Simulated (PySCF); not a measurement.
Gas-phase reaction: 3 H2CSiH2 + 3 H = c-Si3H6 + 3 CH3

Computed with PySCF (xtb for GFN2) and rigid-rotor harmonic-oscillator thermochemistry at 1 bar. † marks an energy on the PBE0/def2-TZVP geometry and frequencies; other levels use their own. MP2 and CCSD(T) freeze the core. 6-31G* has spherical d functions here. Open shells (unrestricted): H (multiplicity 2), CH3 (multiplicity 2); the rest are closed-shell singlets. GFN2 has no spin-polarisation term. B3LYP is the form with VWN-RPA correlation. H2CSiH2, c-Si3H6: computed as isolated molecules; such fragments, hydroxides, amides, oligomers or adducts are transient or little studied in the gas. MP2 isn't extrapolated to the basis-set limit; its ΔH°(298 K) is -480.1 kJ in def2-SVP and -481.7 kJ in def2-TZVPP. CCSD(T) isn't extrapolated to the basis-set limit; its ΔH°(298 K) is -518.1 kJ in def2-SVP and -532.9 kJ in def2-TZVPP. The harmonic model lacks anharmonicity and excited electronic states, which grow with temperature; levels with a mode under 35 cm⁻¹ are left out.

```json
[
 {"level": "B3LYP/6-31G*", "ΔE electronic, kJ": "-612", "ΔH°(298 K), kJ": "-567", "ΔS°(298 K), J/K": "-190", "ΔG°(2500 K), kJ": "-35"},
 {"level": "CCSD(T)/def2-SVP†", "ΔE electronic, kJ": "-562", "ΔH°(298 K), kJ": "-518", "ΔS°(298 K), J/K": "-188", "ΔG°(2500 K), kJ": "10"},
 {"level": "CCSD(T)/def2-TZVPP†", "ΔE electronic, kJ": "-577", "ΔH°(298 K), kJ": "-533", "ΔS°(298 K), J/K": "-188", "ΔG°(2500 K), kJ": "-5"},
 {"level": "GFN2-xTB", "ΔE electronic, kJ": "-378", "ΔH°(298 K), kJ": "-334", "ΔS°(298 K), J/K": "-192", "ΔG°(2500 K), kJ": "208"},
 {"level": "HF/6-31G*", "ΔE electronic, kJ": "-662", "ΔH°(298 K), kJ": "-620", "ΔS°(298 K), J/K": "-183", "ΔG°(2500 K), kJ": "-114"},
 {"level": "MP2/def2-TZVPP†", "ΔE electronic, kJ": "-526", "ΔH°(298 K), kJ": "-482", "ΔS°(298 K), J/K": "-188", "ΔG°(2500 K), kJ": "47"},
 {"level": "PBE/def2-TZVP†", "ΔE electronic, kJ": "-567", "ΔH°(298 K), kJ": "-523", "ΔS°(298 K), J/K": "-188", "ΔG°(2500 K), kJ": "5"},
 {"level": "PBE0/def2-TZVP", "ΔE electronic, kJ": "-615", "ΔH°(298 K), kJ": "-571", "ΔS°(298 K), J/K": "-188", "ΔG°(2500 K), kJ": "-43"},
 {"level": "LDA/def2-TZVP†", "ΔE electronic, kJ": "-563", "ΔH°(298 K), kJ": "-519", "ΔS°(298 K), J/K": "-188", "ΔG°(2500 K), kJ": "9"},
 {"level": "ωB97M-V/def2-TZVP†", "ΔE electronic, kJ": "-571", "ΔH°(298 K), kJ": "-527", "ΔS°(298 K), J/K": "-188", "ΔG°(2500 K), kJ": "1"},
 {"level": "ωB97X-V/def2-TZVP†", "ΔE electronic, kJ": "-609", "ΔH°(298 K), kJ": "-565", "ΔS°(298 K), J/K": "-188", "ΔG°(2500 K), kJ": "-36"}
]
```
ΔH° is lowest at HF/6-31G* and highest at GFN2-xTB. No reference value is set beside these.
